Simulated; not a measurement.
A user runs the unnamed code on ZnSiP2 (I-42d, 8 atoms in the cell) and asks whether the run is sound. The aim is a self-consistent single point with DFT, PBE, plane waves, default PAW files.

The input file:

Input for the unnamed code:
```yaml
crystal:
  lattice:
    - [-2.745900, 2.745900, 5.308740]
    - [2.745900, -2.745900, 5.308740]
    - [2.745900, 2.745900, -5.308740]
  atoms:
    - { symbol: Zn, position: [0.000000, 0.000000, 0.000000] }
    - { symbol: Zn, position: [0.750000, 0.250000, 0.500000] }
    - { symbol: Si, position: [0.500000, 0.500000, 0.000000] }
    - { symbol: Si, position: [0.250000, 0.750000, 0.500000] }
    - { symbol: P, position: [0.875000, 0.856000, 0.481000] }
    - { symbol: P, position: [0.144000, 0.625000, 0.019000] }
    - { symbol: P, position: [0.375000, 0.394000, 0.519000] }
    - { symbol: P, position: [0.606000, 0.125000, 0.981000] }
basis:
  ecutwfc: 170.0
kpoints:
  mp_grid:
    grid: [7, 7, 7]
hamiltonian:
  xc: pbe
  pseudopotentials:
    kind: paw
scf:
  occupations:
    method: gaussian
    width: 0.01
output:
  forces: true
  eigenvalues: true
  stress: true
```

Log, with long lists cut:

```
WARN basis.ecutwfc = 170 eV is below the records' recommended cutoff, and the density's cutoff is lower with it unless basis.ecutrho_ratio is high enough to …
WARN dft: RAYON_NUM_THREADS=1 ignored (pool sized by the plan → 1); use --threads N
Pseudopotentials: kind: paw
Pseudopotential: Zn, paw, valence charge 12
Pseudopotential: Si, paw, valence charge 4
Pseudopotential: P, paw, valence charge 5
Crystal: 8 atoms, lattice volume = 160.111 Å³
Basis set: ecut = 170 eV, 787 PW (Γ), exchange–correlation on 60×60×60 points (8 copies of the dense FFT grid, shifted against one another)
Bands: 34, of which v1, the nominal top of the filled ones, is band 26 counted from 1 (25 counted from 0)
Symmetry: 8 space group operations
Space group: I-42d (ITA 122), of the structure as read, at distance tolerance 5.4e-5 Å
k-points: 40 of 343 (time reversal used)
Initial density: superposition of atomic densities (neutral atoms: chi_scale 0, normalization atom), corrected by the library's trained network
Initial wavefunctions: pseudopotential atomic-orbital guess
Eigensolver: davidson
Functional: x = pbe(κ = 0.804, μ = 0.2195149727645171), c = pbe(β = 0.06672455060314922)
SCF iter   1: F=—  HF=-10906.753117 eV  |F-HF|=—  |Δ(HF+E_count)|=         —  Δρ=9.90e-2  dr2=7.53e0  ethr=1.77e-3  ⟨swp⟩=7.0  Hψ=6742  notcnv=0
all-band conjugate gradients solve this SCF's bands
preconditioner: auto → Resta (q_TF=auto, 2.262 Å⁻¹)
   [... lines left out ...]
SCF iter   7: F=—  HF=-10897.399228 eV  |F-HF|=—  |Δ(HF+E_count)|=   1.24e-5  Δρ=2.77e-5  dr2=1.54e-6  ethr=1.41e-7  ⟨swp⟩=2.0  Hψ=2259  notcnv=0  defer=113
SCF iter   8: F=—  HF=-10897.399230 eV  |F-HF|=—  |Δ(HF+E_count)|=   2.13e-6  Δρ=1.12e-5  dr2=1.86e-7  ethr=2.95e-9  ⟨swp⟩=2.4  Hψ=2287  notcnv=0  defer=113
SCF iter   9: F=-10897.399230 eV  HF=-10897.399230 eV  |F-HF|=2.75e-9  |Δ(HF+E_count)|=   6.90e-8  Δρ=1.32e-6  dr2=2.96e-9  ethr=1.92e-10  ⟨swp⟩=9.8  Hψ=5629  notcnv=0
SCF 1 converged in 9 iterations: F = -10897.399230 eV  dr2 = 2.96e-9
Free energy (F): -10897.399230 eV
Internal energy: -10897.399230 eV  (E = F + TS)
E sigma→0 (E₀):  -10897.399230 eV
Fermi energy:    6.861456 eV
--- Forces (eV/Å), atoms counted from 1 ---
  atom   1  Zn    -0.00000000     0.00000000     0.00000000
  atom   2  Zn    -0.00000000    -0.00000000     0.00000000
  atom   3  Si    -0.00000000    -0.00000000     0.00000000
  atom   4  Si    -0.00000000     0.00000000    -0.00000000
  atom   5  P     -0.05112310    -0.00000000     0.00000000
  atom   6  P     -0.00000000     0.05112310     0.00000000
  atom   7  P      0.05112310    -0.00000000    -0.00000000
  atom   8  P     -0.00000000    -0.05112310    -0.00000000
--- Stress (GPa, compression-positive) ---
       -1.404950      -0.000000       0.000000
       -0.000000      -1.404950      -0.000000
        0.000000      -0.000000      -0.527741
  P = ⅓ Tr σ = -1.1125 GPa (-11.125 kbar)
  The stress holds the Pulay correction. Without it, at fixed plane waves, as pw.x and ABINIT print it: P = -126.8162 GPa
```

Can these results be used? Check the input.

The run is not sound. The fault is a basis or grid far too coarse for these potentials. The error of an incomplete plane-wave basis or grid does not cancel at such settings. To fix it, restore the cutoff that the potentials need and check convergence. The run converged in 9 iterations without an error; against the sound input the free energy goes up by 4.70 eV/atom, the pressure goes from -2.65 to -1.11 GPa, the largest force goes from 0.024 to 0.051 eV/Å and the gap on the mesh goes from 1.401 to 1.643 eV. At a fixed set of plane waves, without the program's Pulay estimate, the pressure is -126.82 GPa against -2.69 GPa.

The sound input it was made from differs as follows (other fixes are possible):
```diff
-basis:
-  ecutwfc: 170.0
```

With that input, the run converged in 7 iterations: free energy E − TS (on the zero of these files) -10935.0242 eV; top of the valence band (on the code's own zero) 6.20 eV; gap on the k-point mesh 1.40 eV; pressure -2.65 GPa; largest force (vector length) 0.024 eV/Å (DFT, PBE, plane waves, default PAW files).

On the sound input: the starting cell has typed, rounded lattice constants, without a prior relaxation at this level. Its lattice was rescaled by a random factor within 2.5 % of one. The unnamed code's pressure includes its estimate of the finite-basis (Pulay) stress.
